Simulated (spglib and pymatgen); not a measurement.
```
Er(PRu)2
1.0
   -2.01377     2.01377     4.71847
    2.01377    -2.01377     4.71847
    2.01377     2.01377    -4.71847
Er P Ru
1 2 2
Direct
  0.00000   0.00000   0.00000
  0.62449   0.62449   0.00000
  0.37551   0.37551   0.00000
  0.25000   0.75000   0.50000
  0.75000   0.25000   0.50000
```

**Question.** Give the reciprocal lattice vectors (with 2π) and the volume of the Brillouin zone.

**Answer.** rows in 1/Å:
```
0.0000  1.5601  0.6658
1.5601  0.0000  0.6658
1.5601  1.5601  0.0000
```

Zone volume 3.241 Å⁻³.

**Question.** Reduce the Γ-centred 8×8×8 Monkhorst–Pack mesh by symmetry and time reversal: how many points are left?

**Answer.** 59 of 512.

Coordinates from mp-12058 of the Materials Project (computed, not measured). (spglib and pymatgen; tolerance 0.01 Å.)
